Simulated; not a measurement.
Potential energy curve for SO, triplet.

Levels of theory: CASSCF(12,8)/cc-pVQZ; NEVPT4(SD) = unnamed code with FIC NEVPT4(SD) on CASSCF(12,8)/cc-pVQZ, frozen core; NEVPT2 = SC NEVPT2 on CASSCF(12,8)/cc-pVQZ, frozen core.

Energies are in kJ/mol, each relative to the lowest point of its own curve near equilibrium.

| R / Å | CASSCF(12,8) | NEVPT4(SD) | NEVPT2 |
|---|---|---|---|
| 1.19 | 452.2 | 448.7 | 443.0 |
| 1.24 | 282.2 | 275.5 | 270.2 |
| 1.32 | 114.0 | 105.4 | 101.2 |
| 1.40 | 31.2 | 24.6 | 22.5 |
| 1.44 | ___ | 6.9 | ___ |
| 1.48 | 1.7 | 0.0 | 0.0 |
| 1.51 | 0.0 | ___ | ___ |
| 1.56 | 5.2 | ___ | ___ |
| 1.63 | 24.9 | 35.2 | 38.4 |
| 1.72 | 63.4 | 81.2 | 85.9 |
| 1.84 | 125.2 | 152.6 | 159.4 |
| 2.00 | 208.8 | 248.9 | 258.4 |
| 2.21 | 299.6 | 357.1 | 370.1 |
| 2.46 | 361.7 | 449.2 | 461.6 |

Problem. Complete the blanks.

Solution. 
- 1.44, CASSCF(12,8): 11.3
- 1.44, NEVPT2: 5.8
- 1.51, NEVPT4(SD): 0.5
- 1.51, NEVPT2: 1.2
- 1.56, NEVPT4(SD): 9.7
- 1.56, NEVPT2: 11.6
